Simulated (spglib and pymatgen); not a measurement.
**YbAl2: a form to analyse**

Space group Fd-3m, origin choice 1 (No. 227); a = b = c = 7.9730 Å, α = β = γ = 90.00°

| atom | site | symmetry | x | y | z |
|---|---|---|---|---|---|
| Yb | 8a | -43m | 0.0000 | 0.0000 | 0.0000 |
| Al | 16d | .-3m | 0.6250 | 0.6250 | 0.6250 |

### Question
List the spots of the zero-order Laue zone for the beam along [100].

### Answer
one of each Friedel pair, out to 0.79 1/Å (kinematic intensities, thin crystal, no double diffraction; above 0.5 % of the strongest):

```
hkl     g (1/Å)  d (Å)  I (%)
------  -------  -----  -----
022       0.355  2.819    100
0 2 -2    0.355  2.819    100
040       0.502  1.993    7.7
004       0.502  1.993    7.7
044       0.709  1.409     81
0 4 -4    0.709  1.409     81
062       0.793  1.261     27
0 6 -2    0.793  1.261     27
026       0.793  1.261     27
0 2 -6    0.793  1.261     27
```

Structure: Materials Project mp-969, relaxed with DFT. Worked out with spglib and pymatgen to 0.01 Å.
